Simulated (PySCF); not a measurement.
C₂H₆As, SMILES C[As]C, multiplicity 2.

Geometry optimised at B3LYP-D3(BJ)/def2-SVP. The isomer is the one that the SMILES or the coordinates give; other isomers of the formula were not compared.

Computed with TDA-LC-ωPBE/def2-SVPD (PySCF).

Vertical excitations. Isolated molecule, no solvent.

Computed excitation energies, oscillator strengths and character:
| state | energy (eV) | λ (nm) | f | main pairs |
|---|---|---|---|---|
| root 1 | 3.08 | 402 | 0.007 | β HOMO→LUMO 98 % |
| root 2 | 4.90 | 253 | 0.000 | α HOMO→LUMO+1 45 %, α HOMO→LUMO+3 14 %, β HOMO−1→LUMO 38 % |
| root 3 | 5.28 | 235 | 0.000 | α HOMO→LUMO+1 30 %, α HOMO→LUMO+3 8 %, β HOMO−1→LUMO 59 % |
| root 4 | 6.01 | 206 | 0.000 | α HOMO−1→LUMO+1 27 %, α HOMO−1→LUMO+3 11 %, β HOMO→LUMO+2 39 %, β HOMO→LUMO+4 16 % |
| root 5 | 6.06 | 204 | 0.030 | α HOMO→LUMO 70 %, α HOMO→LUMO+4 18 % |
| root 6 | 6.21 | 200 | 0.022 | α HOMO→LUMO+2 81 % |
| root 7 | 7.18 | 173 | 0.000 | α HOMO−1→LUMO+2 23 %, α HOMO−1→LUMO 7 %, α HOMO−1→LUMO+4 6 %, β HOMO→LUMO+3 27 %, β HOMO→LUMO+7 8 % |
| root 8 | 7.55 | 164 | 0.155 | α HOMO−1→LUMO+1 45 %, α HOMO→LUMO+7 12 %, β HOMO→LUMO+2 28 % |
| root 9 | 7.65 | 162 | 0.006 | α HOMO−1→LUMO 20 %, β HOMO→LUMO+1 47 %, β HOMO→LUMO+3 21 % |
| root 10 | 7.93 | 156 | 0.088 | α HOMO→LUMO+4 64 %, α HOMO→LUMO 16 % |
Unrestricted roots are not spin-pure.
